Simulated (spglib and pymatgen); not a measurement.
```
CELL_PARAMETERS angstrom
      1.96101     1.13219    15.63242
     -1.96101     1.13219    15.63242
      0.00000    -2.26437    15.63242
ATOMIC_POSITIONS crystal
  Zn 0.68820 0.68820 0.68820
  Zn 0.51717 0.51717 0.51717
  In 0.10393 0.10393 0.10393
  In 0.92230 0.92230 0.92230
  S  0.00823 0.00823 0.00823
  S  0.46927 0.46927 0.46927
  S  0.61117 0.61117 0.61117
  S  0.74300 0.74300 0.74300
  S  0.86890 0.86890 0.86890
```

Problem. Compute the reciprocal basis b1, b2, b3 (a_i·b_j = 2π δ_ij).

Solution. rows in 1/Å:
```
 1.6020   0.9249   0.1340
-1.6020   0.9249   0.1340
 0.0000  -1.8499   0.1340
```

Zone volume 1.191 Å⁻³.

Problem. How many irreducible k-points remain of a Γ-centred 7×7×7 mesh, with time reversal?

Solution. 44 of 343.

Problem. Which high-symmetry points and path would a band plot use?

Solution. This is not unique; one that fits is the path of Hinuma et al. (seekpath, lattice type hR1): Γ–T, T–H_2, H_0–L, L–Γ, Γ–S_0, S_2–F, F–Γ.

```
point      k1       k2      k3
-----  ------  -------  ------
Γ      0.0000   0.0000  0.0000
T      0.5000   0.5000  0.5000
H_2    0.8298   0.1702  0.5000
H_0    0.5000  -0.1702  0.1702
L      0.5000   0.0000  0.0000
S_0    0.3351  -0.3351  0.0000
S_2    0.6649   0.0000  0.3351
F      0.5000   0.0000  0.5000
```

The structure is the DFT-relaxed one (GGA, GGA+U or r2SCAN) of Materials Project entry mp-542644. Worked out with spglib and pymatgen to 0.01 Å.
